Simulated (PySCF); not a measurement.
Gas-phase reaction: 4 BCl2OH = 2 BH2Cl + O3 + B2O + 3 Cl2

Method: PySCF energies plus ideal-gas RRHO corrections (1 bar). S°(298 K) at PBE0/def2-TZVP differs from the NASA 1993 table for B2O (+19 J/mol/K); whether the harmonic model or the table's entry is off was not settled. † marks an energy on the PBE0/def2-TZVP geometry and frequencies; other levels use their own. CCSD(T) freezes the core. 6-31G* has spherical d functions here. All species are closed-shell singlets. B3LYP is the form with VWN-RPA correlation. BCl2OH, BH2Cl: computed as isolated molecules; such fragments, hydroxides, amides, oligomers or adducts are transient or little studied in the gas. CCSD(T) isn't extrapolated to the basis-set limit; its ΔH°(298 K) is 2711.3 kJ in def2-SVP and 2610.7 kJ in def2-TZVPP. The harmonic model lacks anharmonicity and excited electronic states, which grow with temperature; levels with a mode under 35 cm⁻¹ are left out. Strong static correlation: O3, B2O. Internal rotation in BCl2OH is treated as a harmonic vibration of one conformer, which makes the entropy rough. Soft modes under 120 cm⁻¹ make the harmonic entropy rough for B2O. Warning, large T1 diagnostic: O3 (CCSD(T)/def2-TZVPP†).

| level | ΔE electronic, kJ | ΔH°(298 K), kJ | ΔS°(298 K), J/K | ΔG°(1600 K), kJ |
|---|---|---|---|---|
| B3LYP/6-31G* | 2611 | 2559 | 429 | 1890 |
| CCSD(T)/def2-TZVPP† | 2665 | 2611 | 438 | 1928 |
| HF/def2-TZVP† | 2762 | 2708 | 438 | 2025 |
| PBE0/def2-SVP† | 2861 | 2807 | 438 | 2124 |
| ωB97X-V/def2-TZVP† | 2682 | 2628 | 438 | 1945 |
ΔH° is lowest at B3LYP/6-31G* and highest at PBE0/def2-SVP†. No reference value is set beside these.
